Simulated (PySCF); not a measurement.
Gas-phase reaction: ZrCl3OH + HOCl = ZrCl2(OH)2 + Cl2

Computed with PySCF and rigid-rotor harmonic-oscillator thermochemistry at 1 bar. † marks an energy on the PBE0/def2-TZVP geometry and frequencies. MP2 and CCSD(T) freeze the core. All species are closed-shell singlets. Zr: scalar-relativistic def2 core potential, no spin-orbit coupling. ZrCl3OH, ZrCl2(OH)2: computed as isolated molecules; such fragments, hydroxides, amides, oligomers or adducts are transient or little studied in the gas. MP2 isn't extrapolated to the basis-set limit. CCSD(T) isn't extrapolated to the basis-set limit.

CCSD(T)/def2-TZVPP† gives ΔH°(298 K) = -47 kJ.

Task: What do CCSD(T)/def2-SVP†, MP2/def2-TZVPP†, MP2/def2-SVP† give?

Result: CCSD(T)/def2-SVP†: -48 kJ; MP2/def2-TZVPP†: -48 kJ; MP2/def2-SVP†: -49 kJ. For scale, ΔH°(298 K) is -47 kJ at this level, -53 kJ at ωB97M-V/def2-TZVP†, and runs from -53 to -25 kJ over the 18 levels computed.
